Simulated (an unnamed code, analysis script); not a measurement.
## Dzyaloshinskii–Moriya energy of 1 ML Ni on Au(001), 2 substrate layers

Spirals of both senses are solved with spin–orbit coupling in a supercell of 1 ML Ni on Au(001), 2 substrate layers. Their difference is twice the DM energy of one of them.

Program: the unnamed code. Level of theory: LDA, PAW set soft_2 (files made for PBE). Results are calculated unless marked as measured.

## 1. The starting structure

The cell holds 3 atoms: 2 Au and 1 Ni. Cell: a = 2.878 Å, b = 2.878 Å, c = 17.777 Å, α = 90.0°, β = 90.0°, γ = 90.0°. Pseudomorphic film on a typed substrate lattice, hard-sphere layer spacings, 14 Å of vacuum. Regions: substrate, 2 atoms (2 Au); film, 1 atom (1 Ni). Vacuum lies along c.

## 2. Starting state

The work starts on two spin channels, which tell the size of the moments. The atoms are relaxed in it, since their places were only estimated or cut from the bulk.

The input, input.yaml:

```yaml
crystal:
  lattice:
    - [2.877925, 0.0, 0.0]
    - [0.0, 2.877925, 0.0]
    - [0.0, 0.0, 17.777301]
  atoms:
    - { symbol: Au, position: [0.0, 0.0, 0.393761] }
    - { symbol: Au, position: [0.5, 0.5, 0.508232] }
    - { symbol: Ni, position: [0.0, 0.0, 0.606239], spin: 1.0 }
magnetization:
  spin_polarized: true
kpoints:
  mp_grid: { grid: [11, 11, 1] }
hamiltonian:
  xc: lda
scf:
  occupations: { method: fermi_dirac, width: 0.1 }
  max_iter: 120
  convergence: { dr2_threshold: 1.0e-08 }
basis:
  ecutwfc: 350.0
relax:
  max_steps: 25
  f_tol: 0.02
```

Started as:

```console
$ dft run input.yaml --threads 4 --pin off --max-ram 16384MiB --backend cpu --events-out ev --progress --plain --runs-dir out
```

Numbers of over 12 decimals in the logs are rounded to 6 here.

The log of the run:

```text
Warning: basis.ecutwfc = 350 eV is below the records' recommended 420 eV, and the density's cutoff is lower with it unless basis.ecutrho_ratio is high enough to keep the records' density cutoff: compare with a run at a higher cutoff
Engine: dft, aarch64-unknown-linux-gnu
Pseudopotentials: kind: paw
Pseudopotential: Au, paw, valence charge 19, recommended cutoff 420 eV (normal), Au.paw
Pseudopotential: Ni, paw, valence charge 18, recommended cutoff 420 eV (normal), Ni.paw
Functional definition: SPW92
  exchange = slater_x
  correlation = pw_c
Crystal: 3 atoms, lattice volume = 147.240 Å³
Basis set: ecut = 350 eV, 2203 PW (Γ)
Bands: 35, of which v1, the nominal top of the filled ones, is band 28 counted from 1 (27 counted from 0)
Symmetry: 8 space group operations
Space group: P4mm (ITA 99), of the structure as read, at distance tolerance 5.3e-5 Å
Magnetic group: BNS 99.163 (UNI 823), of the structure as read, at distance tolerance 5.3e-5 Å
k-points: 21 of 121
Non-local potential: Au, projectors of the file, l = 0: 3, l = 1: 2, l = 2: 2, l = 3: 1
Non-local potential: Ni, projectors of the file, l = 0: 3, l = 1: 2, l = 2: 3, l = 3: 1
PAW form: soft (Blöchl's): semilocal exchange-correlation on the pseudo side does not see the compensation charge
PAW frozen core: Au, regenerated for the run's functional, and the local potential with it (the file was generated under x = pbe(κ = 0.804, μ = 0.219515), c = pbe(β = 0.066725))
PAW frozen core: Ni, regenerated for the run's functional, and the local potential with it (the file was generated under x = pbe(κ = 0.804, μ = 0.219515), c = pbe(β = 0.066725))
PAW one-centre angular grid: Au, 590 points (default); XC on 64 Gauss nodes
PAW one-centre angular grid: Ni, 590 points (default); XC on 64 Gauss nodes
Initial density: superposition of atomic densities (neutral atoms: chi_scale 0, normalization atom)
Starting moments: Σ|m| = 1 μB on 1 of 3 sites
Initial wavefunctions: pseudopotential atomic-orbital guess
Functional: x = slater, c = lda
SCF iter   1: F=—  HF=-31500.007574 eV  |F-HF|=—  |Δ(HF+E_count)|=         —  Δρ=3.88e-2 (↑3.04e-2 ↓3.88e-2)  dr2=1.29e1  dr2_m=4.42e-2  M=0.759 μB ∫|m|=0.862 μB  β_m=0.30  ethr=3.10e-3  ⟨swp⟩=8.2  Hψ=6751  notcnv=0
Mixer restart at iter 1: flushing history
preconditioner: auto → LDOS  [metal: Δε(μ)=0.007 eV  Ē_g=7.638 eV  σ=0.100 eV  W_gap=0.02  n_scr=32 (ndim 8)  ℏωp=17.3 eV  f_vac=0.602  D(μ)=4.76/eV (n_scr^D=32)]
spin=Collinear: LDOS preconditioning applied to the charge; magnetization (m = ρ↑ − ρ↓) channel mixes plain (no charge-response kernel on spin).
SCF iter   2: F=—  HF=-31499.775840 eV  |F-HF|=—  |Δ(HF+E_count)|=   2.32e-1  Δρ=2.52e-2 (↑2.01e-2 ↓2.52e-2)  dr2=5.29e0  dr2_m=1.35e-2  M=0.776 μB ∫|m|=0.875 μB  β_m=0.48  ethr=3.10e-3  ⟨swp⟩=2.0  Hψ=2600  notcnv=0  defer=32
SCF iter   3: F=—  HF=-31500.445061 eV  |F-HF|=—  |Δ(HF+E_count)|=   6.69e-1  Δρ=4.18e-3 (↑3.36e-3 ↓4.18e-3)  dr2=2.31e-1  dr2_m=1.06e-3  M=0.789 μB ∫|m|=0.887 μB  β_m=0.51  ethr=3.10e-3  ⟨swp⟩=2.5  Hψ=2494  notcnv=0  defer=36
SCF iter   4: F=—  HF=-31500.634441 eV  |F-HF|=—  |Δ(HF+E_count)|=         —  Δρ=7.18e-3 (↑1.33e-3 ↓7.18e-3)  dr2=6.54e-2  dr2_m=1.91e-2  M=0.703 μB ∫|m|=0.792 μB  β_m=0.51  ethr=4.12e-4  ⟨swp⟩=2.1  Hψ=2210  notcnv=0  defer=43
SCF iter   5: F=—  HF=-31500.695673 eV  |F-HF|=—  |Δ(HF+E_count)|=   6.12e-2  Δρ=2.59e-3 (↑2.51e-3 ↓2.59e-3)  dr2=1.70e-3  dr2_m=8.25e-3  M=0.688 μB ∫|m|=0.775 μB  β_m=0.76  ethr=1.17e-4  ⟨swp⟩=2.1  Hψ=2238  notcnv=0  defer=43
SCF iter   6: F=—  HF=-31500.705270 eV  |F-HF|=—  |Δ(HF+E_count)|=   9.60e-3  Δρ=1.76e-3 (↑5.09e-4 ↓1.76e-3)  dr2=3.61e-3  dr2_m=1.46e-3  M=0.653 μB ∫|m|=0.731 μB  β_m=0.72  ethr=3.04e-6  ⟨swp⟩=2.7  Hψ=3289  notcnv=0  defer=45
SCF iter   7: F=—  HF=-31500.704021 eV  |F-HF|=—  |Δ(HF+E_count)|=   1.25e-3  Δρ=3.99e-4 (↑3.99e-4 ↓3.89e-4)  dr2=7.92e-4  dr2_m=6.38e-6  M=0.650 μB ∫|m|=0.725 μB  β_m=0.73  ethr=3.04e-6  ⟨swp⟩=2.1  Hψ=2579  notcnv=0  defer=45
SCF iter   8: F=—  HF=-31500.704395 eV  |F-HF|=—  |Δ(HF+E_count)|=   3.74e-4  Δρ=2.87e-4 (↑1.12e-4 ↓2.87e-4)  dr2=7.05e-5  dr2_m=4.58e-5  M=0.652 μB ∫|m|=0.727 μB  β_m=0.74  ethr=1.42e-6  ⟨swp⟩=2.0  Hψ=2266  notcnv=0  defer=45
SCF iter   9: F=—  HF=-31500.704477 eV  |F-HF|=—  |Δ(HF+E_count)|=   8.21e-5  Δρ=3.89e-5 (↑3.89e-5 ↓1.69e-5)  dr2=4.99e-6  dr2_m=4.43e-7  M=0.653 μB ∫|m|=0.729 μB  β_m=0.66  ethr=1.26e-7  ⟨swp⟩=3.0  Hψ=2915  notcnv=0  defer=45
SCF iter  10: F=—  HF=-31500.704476 eV  |F-HF|=—  |Δ(HF+E_count)|=   4.25e-7  Δρ=1.00e-5 (↑1.00e-5 ↓7.25e-6)  dr2=2.24e-7  dr2_m=8.62e-8  M=0.654 μB ∫|m|=0.729 μB  β_m=0.77  ethr=8.91e-9  ⟨swp⟩=1.5  Hψ=1748  notcnv=0  defer=45
SCF iter  11: F=—  HF=-31500.704477 eV  |F-HF|=—  |Δ(HF+E_count)|=   7.91e-7  Δρ=3.93e-6 (↑1.92e-6 ↓3.93e-6)  dr2=3.89e-8  dr2_m=4.36e-9  M=0.654 μB ∫|m|=0.729 μB  β_m=0.70  ethr=4.01e-10  ⟨swp⟩=2.0  Hψ=2195  notcnv=0  defer=45
SCF iter  12: F=—  HF=-31500.704477 eV  |F-HF|=—  |Δ(HF+E_count)|=   6.42e-8  Δρ=1.34e-6 (↑6.49e-7 ↓1.34e-6)  dr2=8.32e-9  dr2_m=8.78e-10  M=0.654 μB ∫|m|=0.729 μB  β_m=0.65  ethr=6.95e-11  ⟨swp⟩=2.0  Hψ=2145  notcnv=0  defer=45
iter 13 did not close the SCF: its close was put off for the exchange–correlation potential of the local minority spin (scf_convergence_deferred on its scf_iter line)
SCF iter  13: F=-31500.704477 eV  HF=-31500.704477 eV  |F-HF|=6.88e-10  |Δ(HF+E_count)|=   4.98e-9  Δρ=7.93e-7 (↑2.66e-7 ↓7.93e-7)  dr2=1.91e-9  dr2_m=2.30e-10  M=0.654 μB ∫|m|=0.729 μB  β_m=0.71  ethr=1.49e-11  ⟨swp⟩=3.0  Hψ=5403  notcnv=0
SCF iter  14: F=-31500.704477 eV  HF=-31500.704477 eV  |F-HF|=5.09e-11  |Δ(HF+E_count)|=  2.84e-10  Δρ=1.36e-7 (↑1.36e-7 ↓1.07e-7)  dr2=4.97e-11  dr2_m=1.19e-11  M=0.654 μB ∫|m|=0.729 μB  ethr=3.41e-12  ⟨swp⟩=2.0  Hψ=3576  notcnv=0
SCF 1 converged in 14 iterations: F = -31500.704477 eV  dr2 = 4.97e-11
  greatest PAW one-centre occupation: 1.003 electrons in one spin orbital (limit 2), on the Ni atom at site 2 (counted from 0), in its partial waves of l = 1
relax step   1: F+E_penalty+E_count = -31500.70447724 eV  Δ(F+E_penalty+E_count) = +0.000e0 eV  max|allowed force component| = 1.001e0 eV/Å  Δτ_max = 0.0000 Å  (14 SCF iters, accepted)
[...]
relax step   2: F+E_penalty+E_count = -31500.82230650 eV  Δ(F+E_penalty+E_count) = -1.178e-1 eV  max|allowed force component| = 5.063e-1 eV/Å  Δτ_max = 0.1809 Å  (11 SCF iters, accepted)
[...]
relax step   3: F+E_penalty+E_count = -31500.83848430 eV  Δ(F+E_penalty+E_count) = -1.618e-2 eV  max|allowed force component| = 1.807e-2 eV/Å  Δτ_max = 0.0415 Å  (11 SCF iters, accepted)
SCF converged after 11 iterations
Magnetization: 0.6178 μB (28.3089 up, 27.6911 down)
Absolute magnetization: 0.6783 μB (∫|ρ↑−ρ↓|, with the PAW one-centre terms)
Spin contamination: 0.0199 ħ² per cell (⟨S²⟩ above its minimum at these occupations)
Per-site moments (μB) at R_I (Å): [(-0.00328759, 1.172709), (0.037143, 1.045178), (0.599797, 1.045178)]
Free energy (F): -31500.838484 eV
Harris-Foulkes:  -31500.838484 eV  (|F-HF|=7.75e-9)
Internal energy: -31500.701684 eV  (E = F + TS)
E sigma→0 (E₀):  -31500.770084 eV
Entropy (-TS):   -0.136800 eV (-45.600 meV/atom)
Fermi energy:    2.400823 eV
--- Per-component energies (eV) ---
  E_band       = -1648.810423
  E_kinetic    = 1493.308695
  E_local      = -58990.207208  (includes V_loc(G=0)·N_el)
  E_nonlocal   = 812.300827
  E_hartree    = 28484.099656
  E_xc         = -534.550817
  E_vxc        = -654.988957  (∫ρ·V_xc dr)
  E_paw        = -20419.263244  (= ΣΔE_a)
  E_vpaw       = -1277.438110  (= ΣTr[D̂ρ^β])
  E_aug_tail   = 0.006310  (compensation charges beyond the density's cutoff)
  E_ewald      = 17652.124539
  E_core_change = 1.479556  (= ΣΔE_core)
  E_smearing   = -0.136800  (= −TS)
  E_closure    = 0.000000  (closes the sum)
  Σ components = -31500.838484   (vs F -31500.838484, Δ=0.00e0)
--- Forces (eV/Å), atoms counted from 1 ---
  atom   1  Au    -0.00000000     0.00000000    -0.01475169
  atom   2  Au     0.00000000     0.00000000     0.01805220
  atom   3  Ni     0.00000000     0.00000000    -0.00333992
  max |Σ_I F_I| component: 3.94e-5 eV/Å
--- Relaxed structure (3 steps of the walk, 3 accepted, 0 SCFs on fresh bases) ---
  F+E_penalty+E_count = -31500.83848430 eV   max|allowed force component| = 1.807e-2 eV/Å
  atoms:
    - { symbol: Au, position: [0, 0.0, 0.399992] }
    - { symbol: Au, position: [0.500000, 0.500000, 0.511663] }
    - { symbol: Ni, position: [0, 0.0, 0.596577] }
```

Run time: 15 s. Hardware: 4 threads of Arm Neoverse V2, shared host; peak memory 0.46 GiB.

Step by step:

| step | energy less that of the first step (eV) | largest force component (eV/Å) |
| --- | --- | --- |
| 1 | 0.0000 | 1.0011 |
| 2 | -0.1178 | 0.5063 |
| 3 | -0.1340 | 0.0181 |

The run keeps the 8 symmetry operations that it works with, so distortions that break them were not tested.

The atoms that moved most (Å):

| atom | dx | dy | dz | length |
| --- | --- | --- | --- | --- |
| Ni3 | 0.000 | 0.000 | -0.172 | 0.172 |
| Au1 | 0.000 | 0.000 | 0.111 | 0.111 |
| Au2 | 0.000 | 0.000 | 0.061 | 0.061 |

Final coordinates:

```xyz
3
Lattice="2.8779 0.0000 0.0000 0.0000 2.8779 0.0000 0.0000 0.0000 17.7773" Properties=species:S:1:pos:R:3
Au    0.0000    0.0000    7.1108
Au    1.4390    1.4390    9.0960
Ni    0.0000    0.0000   10.6055
```

Spin moment in the atom's sphere by atom:

| atom | spin moment in the atom's sphere (μB) |
| --- | --- |
| Au1 | -0.003 |
| Au2 | 0.037 |
| Ni3 | 0.600 |

Tables count atoms from 1; parts of the log count from 0.

The run ends ferromagnetic, with a net moment of 0.618 μB a cell. With one Ni atom carrying the moment, parallel order of its images is forced by the cell, not found.

## 3. The same state on a denser mesh

Levels at the Fermi energy are partly filled, so moments and energy differences can hang on the k-mesh, and the state is solved again on a denser one.

input.yaml, the sections that differ from step 2:

```yaml
crystal:
  lattice:
    - [2.877925, 0.0, 0.0]
    - [0.0, 2.877925, 0.0]
    - [0.0, 0.0, 17.777301]
  atoms:
    - { symbol: Au, position: [0.0, 0.0, 0.3999920746] }
    - { symbol: Au, position: [0.5, 0.5, 0.5116627421] }
    - { symbol: Ni, position: [0.0, 0.0, 0.5965771834], spin: 0.6 }
kpoints:
  mp_grid: { grid: [19, 19, 1] }
checkpoint:
  read: start
  write: ck
  compress: false
  write_wavefunctions: false
  write_every: 100000
# magnetization, hamiltonian, scf, basis: as in step 2
# relax: removed
```

The log of the run:

```text
[...]
Magnetization: 0.6080 μB (28.3040 up, 27.6960 down)
Absolute magnetization: 0.6678 μB (∫|ρ↑−ρ↓|, with the PAW one-centre terms)
[...]
Per-site moments (μB) at R_I (Å): [(-0.00293622, 1.172709), (0.035986, 1.045178), (0.590059, 1.045178)]
Free energy (F): -31500.837810 eV
[...]
Internal energy: -31500.702993 eV  (E = F + TS)
E sigma→0 (E₀):  -31500.770401 eV
Entropy (-TS):   -0.134817 eV (-44.939 meV/atom)
Fermi energy:    2.398945 eV
[...]
[key lines of the parts left out:]
SCF converged after 9 iterations
```

The job ended after 9.7 s (4 threads; peak memory 0.56 GiB; 38 s of CPU time).

Spin moment in the atom's sphere by atom:

| atom | spin moment in the atom's sphere (μB) |
| --- | --- |
| Au1 | -0.003 |
| Au2 | 0.036 |
| Ni3 | 0.590 |

The run ends ferromagnetic, with a net moment of 0.608 μB a cell, against 0.618 μB on the first mesh.

The cell is repeated 3 times along its first vector, and the moments turn once over the supercell, with q along the first reciprocal vector. The normal is z, pointing from the substrate to the film where there is one.

## 4. Cycloid, from the normal towards q

Spin–orbit coupling breaks the generalised Bloch theorem, so the spiral needs a supercell. Locks hold the directions.

The input, input.yaml:

```yaml
crystal:
  lattice:
    - [8.633775, 0.0, 0.0]
    - [0.0, 2.877925, 0.0]
    - [0.0, 0.0, 17.777301]
  atoms:
    - { symbol: Au, position: [0.0, 0.0, 0.3999920746] }
    - { symbol: Au, position: [0.3333333333, 0.0, 0.3999920746] }
    - { symbol: Au, position: [0.6666666667, 0.0, 0.3999920746] }
    - { symbol: Au, position: [0.1666666667, 0.5, 0.5116627421] }
    - { symbol: Au, position: [0.5, 0.5, 0.5116627421] }
    - { symbol: Au, position: [0.8333333333, 0.5, 0.5116627421] }
    - { symbol: Ni, position: [0.0, 0.0, 0.5965771834], spin: 0.59, spin_axis: [0.0, 0.0, 1.0] }
    - { symbol: Ni, position: [0.3333333333, 0.0, 0.5965771834], spin: 0.59, spin_axis: [0.866025, 0.0, -0.5] }
    - { symbol: Ni, position: [0.6666666667, 0.0, 0.5965771834], spin: 0.59, spin_axis: [-0.866025, 0.0, -0.5] }
kpoints:
  mp_grid: { grid: [7, 19, 1] }
hamiltonian:
  xc: lda
scf:
  occupations: { method: fermi_dirac, width: 0.1 }
  max_iter: 120
  convergence: { dr2_threshold: 1.0e-08 }
basis:
  ecutwfc: 350.0
magnetization:
  noncollinear: true
  spin_orbit: true
  spin_locking: { lock_directions: true }
output:
  hubbard: { sites: [{ species: Au, l: d }, { species: Ni, l: d }] }
```

The log of the run:

```text
[...]
Crystal: 9 atoms, lattice volume = 441.719 Å³
Basis set: ecut = 350 eV, 6601 PW (Γ)
Bands: 202, of which v1, the nominal top of the filled ones, is band 168 counted from 1 (167 counted from 0)
Symmetry: 2 space group operations + 2 with time reversal
[...]
k-points: 40 of 133 (time reversal used)
Projection manifold: j_resolved (fully-relativistic pseudo-atomic orbitals)
[...]
Starting moments: Σ|m| = 1.77 μB on 3 of 9 sites
[...]
SCF iter   1: F=-94577.885119 eV  HF=-94735.489182 eV  |F-HF|=1.58e2  |Δ(HF+E_count)|=         —  Δρ=1.48e-1  dr2=1.66e2  dr2_m=1.68e0  ethr=3.10e-3  |M|=3.46e-5 ∫|m|=1.76e-1 μB  |m|>n=4.7e-2 m-floor=0.0e0 τ_xc=7.1e-21  β_m=0.30  ⟨swp⟩=9.4  Hψ=43175  notcnv=0  defer=599
[...]
SCF iter  42: F=-94719.599127 eV  HF=-94719.599127 eV  |F-HF|=9.23e-9  |Δ(HF+E_count)|=   2.02e-9  Δρ=1.08e-6  dr2=9.41e-9  dr2_m=7.56e-10  ethr=5.95e-12  |M|=6.26e-3 ∫|m|=1.39e0 μB  |m|>n=5.1e-2 m-floor=0.0e0 τ_xc=4.5e-19  ⟨swp⟩=1.1  Hψ=17613  notcnv=0
SCF 1 converged in 42 iterations: F = -94719.599127 eV  dr2 = 9.41e-9
[...]
SCF converged after 42 iterations
Stability not checked: this state was not tested for a lower state beside it, because a magnetisation constraint still acts at the end of the SCF (magnetization_constraint; see scf.lower_state_search)
Magnetization: |M| = 0.0063 μB,  M = (-0.0000, -0.0000, -0.0063) μB
Absolute magnetization: 1.3936 μB (∫|m|, with the PAW one-centre terms)
  site 0: m = (-0.0000, -0.0000, -0.0036) μB, |m| = 0.0036 μB  (R = 1.17 Å)
  site 1: m = (-0.0031, -0.0000, +0.0018) μB, |m| = 0.0036 μB  (R = 1.17 Å)
  site 2: m = (+0.0031, +0.0000, +0.0018) μB, |m| = 0.0036 μB  (R = 1.17 Å)
  site 3: m = (+0.0102, +0.0000, +0.0057) μB, |m| = 0.0117 μB  (R = 1.05 Å)
  site 4: m = (+0.0000, -0.0000, -0.0118) μB, |m| = 0.0118 μB  (R = 1.05 Å)
  site 5: m = (-0.0102, +0.0000, +0.0057) μB, |m| = 0.0117 μB  (R = 1.05 Å)
  site 6: m = (-0.0000, +0.0000, +0.4063) μB, |m| = 0.4063 μB  (R = 1.05 Å)
  site 7: m = (+0.3574, -0.0000, -0.2062) μB, |m| = 0.4127 μB  (R = 1.05 Å)
  site 8: m = (-0.3574, -0.0000, -0.2062) μB, |m| = 0.4127 μB  (R = 1.05 Å)
--- Magnetisation constraints (ε_frz = 1.0e-4 eV) ---
  site  kind           target                            achieved (μB)             |Δ|max (μB)  g (eV/μB)                   λ_eff  esc  ok   flags
  6     per_site_axis  ê (+0.000, +0.000, +1.000) ≥0.00  (-0.000, +0.000, +0.406)  2.26e-17     (-4.5e-17, +0.0e0, +0.0e0)  1.000  0    yes
  7     per_site_axis  ê (+0.866, +0.000, -0.500) ≥0.00  (+0.357, +0.000, -0.206)  1.06e-4      (+1.2e-4, +0.0e0, +2.1e-4)  1.000  0    yes
  8     per_site_axis  ê (-0.866, +0.000, -0.500) ≥0.00  (-0.357, +0.000, -0.206)  1.06e-4      (-1.2e-4, +0.0e0, +2.1e-4)  1.000  0    yes
Free energy (F): -94719.599127 eV
[...]
Internal energy: -94719.184054 eV  (E = F + TS)
E sigma→0 (E₀):  -94719.391591 eV
Entropy (-TS):   -0.415073 eV (-46.119 meV/atom)
Fermi energy:    2.390147 eV
[...]
--- Band table (eV; the first three rows and the last of 40) ---
  k-point 0: bands = [... 164 lower, 1.9952, 2.0417, 2.0527, 2.0689, 2.1831, 2.1916, 2.1944, 2.2769, ... 30 higher]
  k-point 1: bands = [... 164 lower, 2.0149, 2.0287, 2.0634, 2.0824, 2.2157, 2.2483, 2.2654, 2.2963, ... 30 higher]
  k-point 2: bands = [... 164 lower, 2.0393, 2.0573, 2.1129, 2.1379, 2.2417, 2.2526, 2.3161, 2.3428, ... 30 higher]
  k-point 39: bands = [... 164 lower, 2.7815, 2.8184, 3.3799, 3.4928, 3.6054, 3.7225, 3.8374, 3.8560, ... 30 higher]
--- Occupation matrices: 9 shells (Löwdin-built; ε = 2.00e-2, provisional) ---
  Au0 d_5D: site group C4v (4mm); on the run's cell C2v (mm2)
  Au0 d_5D spinor Tr n = 9.7493  λ = 0.951 0.951 0.970 0.972 0.974 0.974 0.988 0.988 0.991 0.991  [10× z2 0.20 E3/2(0.60)/E1/2(1.00)]
  Au1 d_5D: site group C4v (4mm); on the run's cell C2v (mm2)
[...]
Au2 d_5D: site group C4v (4mm); on the run's cell C2v (mm2)
[...]
Au3 d_5D: site group C4v (4mm); on the run's cell C2v (mm2)
  Au3 d_5D spinor Tr n = 9.6639  λ = 0.946 0.948 0.953 0.956 0.958 0.963 0.983 0.985 0.986 0.986  [6× xz 0.27 E3/2(0.67)/E1/2(1.00) | 4× z2 0.38 E1/2(0.50)/E1/2(1.00)]
  Au4 d_5D: site group C4v (4mm); on the run's cell C2v (mm2)
  Au4 d_5D spinor Tr n = 9.6639  λ = 0.947 0.947 0.953 0.954 0.959 0.962 0.983 0.984 0.986 0.986  [6× yz 0.27 E3/2(0.67)/E1/2(1.00) | 4× z2 0.38 E1/2(0.50)/E1/2(1.00)]
  Au5 d_5D: site group C4v (4mm); on the run's cell C2v (mm2)
[...]
Ni6 d_3D: site group C4v (4mm); on the run's cell C2v (mm2)
  Ni6 d_3D spinor Tr n = 8.9520  λ = 0.803 0.824 0.859 0.870 0.899 0.908 0.932 0.932 0.951 0.973  [xy 0.93 E3/2(1.00)/E1/2(1.00) | yz 0.79 E3/2(0.90)/E1/2(1.00) | 2× x2-y2 0.44 E3/2(0.54)/E1/2(1.00) | 2× xy 0.44 E3/2(0.52)/E1/2(1.00) | 3× yz 0.31 E3/2(0.66)/E1/2(1.00) | z2 0.97 E1/2(0.99)/E1/2(1.00)]
  Ni7 d_3D: site group C4v (4mm); on the run's cell C2v (mm2)
  Ni7 d_3D spinor Tr n = 8.9515  λ = 0.804 0.822 0.853 0.868 0.904 0.912 0.931 0.937 0.947 0.974  [2× xy 0.48 E3/2(0.82)/E1/2(1.00) | 2× xz 0.47 E3/2(0.71)/E1/2(1.00) | 5× x2-y2 0.21 E3/2(0.59)/E1/2(1.00) | z2 0.94 E1/2(0.98)/E1/2(1.00)]
  Ni8 d_3D: site group C4v (4mm); on the run's cell C2v (mm2)
[...]
Tr n, λ and their labels are of the run-group-symmetrised matrices; stabiliser: 4 of 24 elements of G0×{1,Θ} (closed), max defect 2.5e-15 at τ = 4.2e-3
```

Run time: 22 min. Hardware: 4 threads; peak memory 6.1 GiB.

Reading the cycles: dr2 is the Hartree energy of the density residual (eV), the measure of convergence; HF is the Harris–Foulkes estimate of the energy, which meets the free energy F at convergence.

The largest moment is 0.413 μB, and the net moment 0.006 μB.

[end of part 1 of 2]

[Logs and program files are shortened in this print: banners, set-up blocks, solver, clock and traceback lines can be left out without a mark of their own.]

[Logs are printed without paths, hosts, clocks, repeated set-up lines and the standing remarks that a program may print on its own settings, such as how far it seeks lower states.]

[Hosts, paths, dates, database ids (printed as entryN), source tags and the programs' standing remarks are cut or masked in the printed files.]
